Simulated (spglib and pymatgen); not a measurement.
Film: Y(InCu)6, Immm (No. 71), a = 5.4245 Å, b = 9.1088 Å, c = 9.1841 Å, α = β = γ = 90.00°.

Substrate: Pt, Fm-3m (No. 225), a = b = c = 3.9432 Å, α = β = γ = 90.00°; face (110).

How well do low-index faces of Y(InCu)6 match Pt (110)? Give a small common cell within about 3 % in length and 1 % in angle.

This is not unique; one that fits is lattice matching after Zur and McGill, cells up to 250 Å², about 3 % in length and 1 % in angle, strain as put on the film; geometry alone, chemistry at the interface ignored.

```csv
film face,film meshes,substrate meshes,area (Å²),side 1 (Å),side 2 (Å),angle (°),strain 1 (%),strain 2 (%)
(100),none,–,–,–,–,–,–,–
(010),3,14,153.9,5.58,27.60,90.0,+2.8,+0.2
(001),3,14,153.9,5.58,27.60,90.0,+2.8,+1.0
(110),5,22,241.9,6.83,35.49,86.3,-2.6,+2.1
```

Pt: Structure: Materials Project mp-126, relaxed with DFT.

Structure: Materials Project mp-1216275, relaxed with DFT. (spglib and pymatgen; tolerance 0.01 Å.)
